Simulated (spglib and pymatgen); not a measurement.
Space group Pc (No. 7); a = 5.0546 Å, b = 5.6619 Å, c = 7.8754 Å, α = 90.00°, β = 129.25°, γ = 90.00°

```csv
atom,site,symmetry,x,y,z
Li,2a,1,0.7605,0.1626,0.7498
Fe,2a,1,0.0087,0.3393,0.4983
Si,2a,1,0.5076,0.3349,0.0014
O,2a,1,0.6615,0.6011,0.0221
O,2a,1,0.3947,0.2093,0.7743
O,2a,1,0.7959,0.1789,0.2237
O,2a,1,0.1632,0.6362,0.4810
```

Generate every atomic position in the conventional cell.

14 atoms, in fractional coordinates:

| atom | x | y | z |
|---|---|---|---|
| Li | 0.7605 | 0.1626 | 0.7498 |
| Li | 0.7605 | 0.8374 | 0.2498 |
| Fe | 0.0087 | 0.3393 | 0.4983 |
| Fe | 0.0087 | 0.6607 | 0.9983 |
| Si | 0.5076 | 0.3349 | 0.0014 |
| Si | 0.5076 | 0.6651 | 0.5014 |
| O | 0.6615 | 0.3989 | 0.5221 |
| O | 0.6615 | 0.6011 | 0.0221 |
| O | 0.3947 | 0.2093 | 0.7743 |
| O | 0.3947 | 0.7907 | 0.2743 |
| O | 0.7959 | 0.1789 | 0.2237 |
| O | 0.7959 | 0.8211 | 0.7237 |
| O | 0.1632 | 0.3638 | 0.9810 |
| O | 0.1632 | 0.6362 | 0.4810 |

The structure is the DFT-relaxed one (GGA, GGA+U or r2SCAN) of Materials Project entry mp-756984. By spglib and pymatgen, symprec 0.01 Å.
